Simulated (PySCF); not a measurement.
Gas-phase reaction: CH3I → HI + 2 H + C

Method: PySCF energies plus ideal-gas RRHO corrections (1 bar). † marks an energy on the PBE0/def2-TZVP geometry and frequencies; other levels use their own. CCSD(T) freezes the core. Open shells (unrestricted): H (multiplicity 2), C (multiplicity 3); the rest are closed-shell singlets. Spin-orbit splitting is ignored; it lowers the true energy and changes the entropy of C. B3LYP is the form with VWN-RPA correlation. I: scalar-relativistic def2 core potential, no spin-orbit coupling. CCSD(T) isn't extrapolated to the basis-set limit.

CCSD(T)/def2-SVP† gives ΔH°(298 K) = 1102 kJ.

What do BLYP/def2-TZVP†, B3LYP/def2-TZVP†, PBE0/def2-TZVP give?

BLYP/def2-TZVP†: 1145 kJ; B3LYP/def2-TZVP†: 1154 kJ; PBE0/def2-TZVP: 1167 kJ. For scale, ΔH°(298 K) is 1102 kJ at this level, 1161 kJ at ωB97M-V/def2-TZVP†, and runs from 865 to 1428 kJ over the 18 levels computed.
